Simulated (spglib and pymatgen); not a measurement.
# ErCl3: one structure

A powder of ErCl$_{3}$ is hexagonal.

Simulated powder pattern, Co Kα, λ = 1.79026 Å (kinematic, ideal powder, no thermal factors, no anomalous dispersion; the 18 strongest lines at most, above 1 %, up to 2θ = 90°):

```tsv
2θ (°)	I/Imax (%)
12.32	100
21.43	70
24.79	32
31.95	16
37.57	9.1
38.79	52
43.65	15
44.74	42
45.53	12
55.11	31
55.79	6.0
58.92	11
59.80	9.9
65.34	7.8
67.79	9.0
77.88	5.9
80.95	12
89.86	7.8
```

Index the lines and give the lattice centring and cell parameters.

Centring P, a = b = 9.6301 Å, c = 3.5326 Å, α = β = 90.00°, γ = 120.00°. Lines: 12.32° (1 0 -1 0), 21.43° (1 1 -2 0), 24.79° (2 0 -2 0), 31.95° (1 0 -1 1), 37.57° (3 0 -3 0), 38.79° (2 0 -2 1), 43.65° (2 2 -4 0), 44.74° (2 1 -3 1), 45.53° (3 1 -4 0), 55.11° (3 1 -4 1), 55.79° (3 2 -5 0), 58.92° (4 1 -5 0), 59.80° (4 0 -4 1), 65.34° (1 1 -2 2), 67.79° (3 3 -6 0), 77.88° (2 2 -4 2), 80.95° (5 1 -6 1), 89.86° (4 1 -5 2). The structure behind the pattern has space group P6₃/mmc (No. 194); the lines alone need not fix it.

Coordinates from mp-863029 of the Materials Project (computed, not measured). By spglib and pymatgen, symprec 0.01 Å.
